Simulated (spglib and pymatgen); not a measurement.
Space group Pnma (No. 62); a = 5.784 Å, b = 3.216 Å, c = 6.740 Å, α = 90.00°, β = 90.00°, γ = 90.00°

```
atom  site  symmetry       x       y       z
----  ----  --------  ------  ------  ------
Fe      4c       .m.  0.1428  0.2500  0.4429
B       4c       .m.  0.2665  0.2500  0.1331
W       4c       .m.  0.0299  0.2500  0.8240
```

Q: Do the factor-group analysis of the Γ-point phonons.

A: Point group mmm, 12 atoms in the primitive cell, 36 modes. Γ = 6Ag + 3B1g + 6B2g + 3B3g + 3Au + 6B1u + 3B2u + 6B3u. Acoustic: B1u + B2u + B3u. IR active: 5B1u + 2B2u + 5B3u. Raman active: 6Ag + 3B1g + 6B2g + 3B3g. Silent: 3Au. (Labels as in phonopy's character tables, standard setting.)

Structure: Materials Project mp-1103093, relaxed with DFT. (spglib and pymatgen; tolerance 0.01 Å.)
